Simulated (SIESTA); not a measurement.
Converging the SCF threshold: TiO2 (Cmm2, 6 atoms in the cell)

```xyz
6
Lattice="4.5762 0.0000 0.0000 0.0000 4.5762 0.0000 0.0000 0.0000 2.9511" Properties=species:S:1:pos:R:3 pbc="T T T"
Ti     0.0000     0.0000     0.0500
Ti     2.2881     2.2881     1.4756
O      1.3958     1.3958     0.0000
O      3.6839     0.8924     1.4756
O      0.8924     3.6839     1.4756
O      3.1805     3.1805     0.0000
```

Computed with GGA PBE, numerical atomic orbitals DZP, PseudoDojo PBE standard norm-conserving potentials (rewritten from UPF to PSML) run with SIESTA.

Base settings: XC.functional = GGA; XC.authors = PBE; potentials = PseudoDojo PBE standard; PAO.BasisSize = DZP; PAO.EnergyShift = 0.005 Ry; MeshCutoff = 400 Ry; kgrid.MonkhorstPack = 3 3 4; OccupationFunction = FD; ElectronicTemperature = 50 meV; MaxSCFIterations = 150.

In this ladder: SCF.DM.Tolerance = default; SCF.DM.Converge = false; SCF.H.Converge = false; SCF.FreeE.Converge = true.

The mesh stays at the base's, so the ladder's end is converged at best in this setting alone.

Only quantities that move along the ladder and can be compared are tabulated; the gap is left out on so coarse a mesh.

Core times come from one kind of shared machine, to one figure; runs under 30 s give none.

The starting cell has typed, rounded lattice constants, without a prior relaxation at this level. Its lattice was rescaled by up to half a per cent. One atom was moved a little off its site on purpose. Values carry the incompleteness of an atom-centred basis. In the base run, with a pressure of about 10 GPa the cell is away from its equilibrium volume at this level.

```tsv
SCF.FreeE.Tolerance	free energy less the last step's (meV/atom)	pressure (GPa)	largest difference of a force vector from the last step's (eV/Å)	core time / last (rough)
1.0E-01 eV	4.98	10.79	0.045	–
1.0E-02 eV	4.98	10.79	0.045	–
1.0E-03 eV	0.00	9.57	0.000	0.3
1.0E-04 eV	0.00	9.57	0.000	0.3
1.0E-05 eV	0.00	9.57	0.000	0.3
1.0E-06 eV	0.00	9.57	0.000	0.3
1.0E-07 eV	0.00	9.57	0.000	0.3
1.0E-08 eV	0.00	9.57	0.000	0.4
1.0E-10 eV	0.00	9.57	0.000	0.6
1.0E-12 eV	0.00	9.57	0.000	1
```

Coarsest SCF.FreeE.Tolerance that holds the pressure within 1 GPa of the last step, with all finer ones: 1.0E-03 eV, at about 0.3 of the last step's time; the step before is off by 1.2 GPa.

Coarsest SCF.FreeE.Tolerance that holds the forces within 0.01 eV/Å of the last step, with all finer ones: 1.0E-03 eV, at about 0.3 of the last step's time; the step before is off by 0.045 eV/Å.

Coarsest SCF.FreeE.Tolerance that holds the free energy within 0.5 meV/atom of the last step, with all finer ones: 1.0E-03 eV, at about 0.3 of the last step's time; the step before is off by 5.0 meV/atom.

Two neighbours can agree and both be off: 1.0E-01 eV and 1.0E-02 eV differ by 0.00 meV/atom in the free energy, yet lie about 5.0 meV/atom from the last step.
